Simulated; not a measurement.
Output of an unnamed-code run (abridged):

```
WARN dft: RAYON_NUM_THREADS=1 ignored (pool sized by the plan → 1); use --threads N
Pseudopotentials: kind: paw
Pseudopotential: Mg, paw, valence charge 10
Pseudopotential: F, paw, valence charge 7
Crystal: 6 atoms, lattice volume = 64.129 Å³
Basis set: ecut = 420.4159175005146 eV, 1227 PW (Γ), exchange–correlation on 64×64×48 points (8 copies of the dense FFT grid, shifted against one another)
Bands: 30, of which v1, the nominal top of the filled ones, is band 24 counted from 1 (23 counted from 0)
Symmetry: 4 space group operations
Space group: Cmm2 (ITA 35), of the structure as read, at distance tolerance 4.0e-5 Å
k-points: 36 of 175 (time reversal used)
Initial density: superposition of atomic densities (chi_scale 0.1, normalization cell, long waves kept (reshape's long-wave potential 0.01 eV rms))
Initial wavefunctions: pseudopotential atomic-orbital guess
Eigensolver: davidson
Functional: x = pbe(κ = 0.804, μ = 0.2195149727645171), c = pbe(β = 0.06672455060314922)
SCF iter   1: F=—  HF=-7092.695892 eV  |F-HF|=—  |Δ(HF+E_count)|=         —  Δρ=1.10e-1  dr2=5.23e0  ethr=3.10e-3  ⟨swp⟩=6.1  Hψ=5223  notcnv=0
all-band conjugate gradients solve this SCF's bands
preconditioner: auto → Resta (q_TF=auto, 2.600 Å⁻¹)
SCF iter   2: F=—  HF=-7091.273920 eV  |F-HF|=—  |Δ(HF+E_count)|=    1.42e0  Δρ=4.84e-2  dr2=1.31e0  ethr=3.10e-3  ⟨swp⟩=3.0  Hψ=2430  notcnv=0  defer=70
SCF iter   3: F=—  HF=-7091.056715 eV  |F-HF|=—  |Δ(HF+E_count)|=   2.17e-1  Δρ=1.85e-2  dr2=1.97e-1  ethr=2.72e-3  ⟨swp⟩=2.9  Hψ=2000  notcnv=0  defer=70
SCF iter   4: F=—  HF=-7091.015450 eV  |F-HF|=—  |Δ(HF+E_count)|=   4.13e-2  Δρ=4.11e-3  dr2=1.27e-2  ethr=4.10e-4  ⟨swp⟩=2.9  Hψ=1661  notcnv=0  defer=69
SCF iter   5: F=—  HF=-7091.016781 eV  |F-HF|=—  |Δ(HF+E_count)|=   1.33e-3  Δρ=1.32e-3  dr2=7.23e-4  ethr=2.65e-5  ⟨swp⟩=2.4  Hψ=1830  notcnv=0  defer=63
SCF iter   6: F=—  HF=-7091.017689 eV  |F-HF|=—  |Δ(HF+E_count)|=   9.08e-4  Δρ=1.48e-4  dr2=9.68e-6  ethr=1.51e-6  ⟨swp⟩=2.0  Hψ=1680  notcnv=0  defer=63
SCF iter   7: F=—  HF=-7091.017725 eV  |F-HF|=—  |Δ(HF+E_count)|=   3.64e-5  Δρ=8.10e-5  dr2=2.27e-6  ethr=2.02e-8  ⟨swp⟩=2.0  Hψ=1645  notcnv=0  defer=63
SCF iter   8: F=—  HF=-7091.017725 eV  |F-HF|=—  |Δ(HF+E_count)|=   2.31e-7  Δρ=2.39e-5  dr2=2.21e-7  ethr=4.73e-9  ⟨swp⟩=2.0  Hψ=1593  notcnv=0  defer=63
SCF iter   9: F=-7091.017725 eV  HF=-7091.017725 eV  |F-HF|=1.69e-8  |Δ(HF+E_count)|=   1.32e-7  Δρ=4.84e-6  dr2=1.28e-8  ethr=2.08e-10  ⟨swp⟩=10.2  Hψ=5070  notcnv=0
SCF 1 converged in 9 iterations: F = -7091.017725 eV  dr2 = 1.28e-8
SCF converged after 9 iterations
Free energy (F): -7091.017725 eV
Harris-Foulkes:  -7091.017725 eV  (|F-HF|=1.69e-8)
Internal energy: -7091.017725 eV  (E = F + TS)
E sigma→0 (E₀):  -7091.017725 eV
Fermi energy:    6.220781 eV
--- Per-component energies (eV) ---
  E_band       = -811.422665
  E_kinetic    = 941.799698
  E_local      = -5483.645762  (includes V_loc(G=0)·N_el)
  E_nonlocal   = 738.759816
  E_hartree    = 1920.047251
  E_xc         = -365.232390
  E_vxc        = -468.871565  (∫ρ·V_xc dr)
  E_paw        = -1423.246075  (= ΣΔE_a)
  E_vpaw       = -379.563654  (= ΣTr[D̂ρ^β])
  E_aug_tail   = 0.002242  (compensation charges beyond the density's cutoff)
  E_ewald      = -3419.502505
  E_smearing   = -0.000000  (= −TS)
  E_closure    = -0.000000  (closes the sum)
  Σ components = -7091.017725   (vs F -7091.017725, Δ=0.00e0)
--- Forces (eV/Å), atoms counted from 1 ---
  atom   1  Mg    -0.00000000    -0.00000000    -0.50270007
  atom   2  Mg     0.00000000    -0.00000000     0.01292114
  atom   3  F     -0.03857749    -0.03857749     0.00867325
  atom   4  F     -0.05772408     0.05772408     0.23621091
  atom   5  F      0.05772408    -0.05772408     0.23621091
  atom   6  F      0.03857749     0.03857749     0.00867325
  max |Σ_I F_I| component: 1.06e-5 eV/Å
--- Stress (GPa, compression-positive) ---
        6.633684      -0.115299       0.000000
       -0.115299       6.633684       0.000000
        0.000000       0.000000       7.271297
  P = ⅓ Tr σ = 6.8462 GPa (68.462 kbar)
  The stress holds the Pulay correction. Without it, at fixed plane waves, as pw.x and ABINIT print it: P = 6.4803 GPa
--- Band table (eV; the first three rows and the last of 36) ---
  k-point 0: bands = ["-68.1651", "-68.1612", "-34.9468", "-34.9441", "-34.9180", "-34.9151", "-34.9130", "-34.9081", "-18.2317", "-17.3661", "-17.3626", "-17.3032", "-1.5511", "0.0063", "0.4526", "0.4558", "0.6464", "0.6759", "1.3311", "1.3313", [...]
  k-point 1: bands = ["-68.1647", "-68.1607", "-34.9443", "-34.9415", "-34.9220", "-34.9179", "-34.9174", "-34.9149", "-18.1529", "-17.3549", "-17.3514", "-17.3114", "-1.4209", "0.1462", "0.4540", "0.5138", "0.5173", "0.6028", "1.1573", "1.1579", [...]
  k-point 2: bands = ["-68.1636", "-68.1597", "-34.9421", "-34.9383", "-34.9383", "-34.9354", "-34.9179", "-34.9147", "-17.9473", "-17.3570", "-17.3296", "-17.3261", "-1.0763", "0.0926", "0.3256", "0.5361", "0.5520", "0.5549", "0.7479", "0.9295", [...]
  k-point 35: bands = ["-68.1627", "-68.1589", "-34.9581", "-34.9557", "-34.9333", "-34.9296", "-34.9184", "-34.9151", "-17.5482", "-17.5239", "-17.3588", "-17.3475", "-1.1591", "-1.0992", "-0.4148", "-0.4035", "0.7541", "1.0576", "1.1565", [...]
```

The structure:

```xyz
6
Lattice="4.5969 0.0000 0.0000 0.0000 4.5969 0.0000 0.0000 0.0000 3.0347" Properties=species:S:1:pos:R:3 pbc="T T T"
Mg     0.0000     0.0000     0.0500
Mg     2.2984     2.2984     1.5174
F      1.3929     1.3929     0.0000
F      3.6913     0.9056     1.5174
F      0.9056     3.6913     1.5174
F      3.2040     3.2040     0.0000
```

Problem. Reconstruct the input of this run.

Solution. Other spellings and defaults could give the same log, and not every line can be read from it. The input that was run (DFT, PBE, plane waves, PAW files):

Input for the unnamed code:
```yaml
# MgF2
crystal:
  lattice:
    - [4.596900, 0.000000, 0.000000]
    - [0.000000, 4.596900, 0.000000]
    - [0.000000, 0.000000, 3.034750]
  atoms:
    - { symbol: Mg, position: [0.000000, 0.000000, 0.016476] }
    - { symbol: Mg, position: [0.500000, 0.500000, 0.500000] }
    - { symbol: F, position: [0.303000, 0.303000, 0.000000] }
    - { symbol: F, position: [0.803000, 0.197000, 0.500000] }
    - { symbol: F, position: [0.197000, 0.803000, 0.500000] }
    - { symbol: F, position: [0.697000, 0.697000, 0.000000] }
basis:
  ecutwfc: 30.9 Ry
kpoints:
  mp_grid: { grid: [5, 5, 7] }
hamiltonian:
  xc: pbe
  pseudopotentials: { paw: { folder: ./paw }, kind: paw }
scf:
  occupations: { method: fermi_dirac, width: 0.0037 Ry }
output:
  forces: true
  eigenvalues: true
  stress: true
```

The starting cell has typed, rounded lattice constants, without a prior relaxation at this level. Its lattice was rescaled by up to half a per cent. One atom was moved a little off its site on purpose. With a pressure of about 7 GPa the cell is away from its equilibrium volume at this level. The unnamed code's pressure includes its estimate of the finite-basis (Pulay) stress.

The unnamed code is a quantum-chemistry and plane-wave program.
